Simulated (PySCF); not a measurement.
Gas-phase reaction: GaF + GaCl3 ⇌ ClF + 2 GaCl

Computed with PySCF and rigid-rotor harmonic-oscillator thermochemistry at 1 bar. † marks an energy on the PBE0/def2-TZVP geometry and frequencies; other levels use their own. MP2 and CCSD(T) freeze the core. 6-31G* has spherical d functions here. All species are closed-shell singlets. B3LYP is the form with VWN-RPA correlation. Ga: all electrons, no relativistic terms. MP2 isn't extrapolated to the basis-set limit. CCSD(T) isn't extrapolated to the basis-set limit.

B3LYP/6-31G* gives ΔH°(298 K) = 434 kJ.

**Question.** What do ωB97M-V/def2-TZVP†, MP2/def2-TZVPP†, CCSD(T)/def2-SVP† give?

**Answer.** ωB97M-V/def2-TZVP†: 476 kJ; MP2/def2-TZVPP†: 535 kJ; CCSD(T)/def2-SVP†: 520 kJ. For scale, ΔH°(298 K) is 434 kJ at this level, 476 kJ at ωB97M-V/def2-TZVP†, and runs from 412 to 558 kJ over the 20 levels computed († marks an energy on the PBE0/def2-TZVP geometry).
